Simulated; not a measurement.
Input (B3LYP/6-31G*):

Input for the program:
```yaml
crystal:
  periodic: [false, false, false]
  atoms:
    - {symbol: C, position_ang: [0.41466782, 0.50158874, 0.00509006]}
    - {symbol: C, position_ang: [0.07856360, -0.84556659, -0.00881808]}
    - {symbol: O, position_ang: [0.64057280, 1.63119465, 0.01676927]}
    - {symbol: O, position_ang: [-1.12649914, -1.18078062, -0.01193652]}
    - {symbol: H, position_ang: [0.92802219, -1.53944518, -0.01629389]}
basis:
  gaussian:
    orbitals: 6-31G*
hamiltonian:
  xc: {name: B3LYP}
magnetization: {spin_polarized: true, initial_magnetization: 1}
output: {forces: true}
```

Output:

```
WARN dft: RAYON_NUM_THREADS=1 ignored (pool sized by the plan → 1); use --threads N
Functional definition: B3LYP
integrals: 0.02 GiB planned
573 factors; integrals over basis functions are off by at most 9.7e-4 eV
mean field: 0.21 GiB planned
mean field evaluation 1: about -6176.4850 eV, gradient 3.7e1 eV
mean field evaluation 2: about -6127.0857 eV, gradient 1.1e2 eV
mean field evaluation 4: about -6180.9648 eV, gradient 1.3e1 eV
mean field evaluation 8: about -6181.7806 eV, gradient 5.2e-1 eV
mean field evaluation 16: about -6181.7824 eV, gradient 7.1e-4 eV
mean field -6181.78240506 eV, -227.1763132234 hartree, gradient 3.8e-5 eV, S^2 0.758509; 0 other end points of the search recorded, 0 dependent functions left out
the calculation of the forces begins
reference -6181.78253225 eV, -227.1763178976 hartree; 15, 14 occupied and 47, 48 virtual orbitals, 573 factors
Total energy: -6181.78253225 eV, -227.1763178976 hartree
Atom 0 at     0.414668     0.501589     0.005090 Å, force    -0.154147    -1.101931    -0.011413 eV/Å
Atom 1 at     0.078564    -0.845567    -0.008818 Å, force     0.278379    -0.047869    -0.000583 eV/Å
Atom 2 at     0.640573     1.631195     0.016769 Å, force     0.250591     1.381406     0.014290 eV/Å
Atom 3 at    -1.126499    -1.180781    -0.011937 Å, force    -0.476885    -0.142504    -0.001336 eV/Å
Atom 4 at     0.928022    -1.539445    -0.016294 Å, force     0.102062    -0.089103    -0.000958 eV/Å
Dipole moment:     0.493007     0.079520     0.000677 e Å
```
